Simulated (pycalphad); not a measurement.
CALPHAD calculation (pycalphad, COST 507 light-alloy database (1999)), 1 atm. The data set is of 1999 and partly superseded. Amounts are mole fractions of atoms.

Q: Give the equilibrium state of Al-19Mg-1.43Cu (at.%) at 547 °C.

A: LIQUID, fraction 0.885, with 20.6 Mg, 1.6 Cu at.%; FCC_A1, fraction 0.115, with 7.1 Mg, 0.17 Cu at.%.

Q: Give the equilibrium state of Al-19Mg-1.43Cu (at.%) at 207 °C.

A: 
```
T = 480.00 K, P = 101325 Pa, N = 1 mol of atoms
G = -17492 J/mol, H = 3138 J/mol, S = 42.98 J/(mol K)  (SER reference)
chemical potentials (J/mol): Al -14905, Mg -23058, Cu -87524
phase             fraction      x(Al)      x(Mg)      x(Cu)
FCC_A1              0.5770     0.9600     0.0400   1.14e-06
TAU                 0.3417     0.5621     0.3961     0.0418
ALMG_BETA           0.0812     0.6114     0.3886       none
```

Database names, with the compositions (at.%) that they take in these runs: TAU: Al 53-57 Mg 40 Cu 4-7; ALMG_BETA: Al 61 Mg 39. FCC_A1 is fcc. An entry "none" or "no" means that the model of the phase leaves that element out.
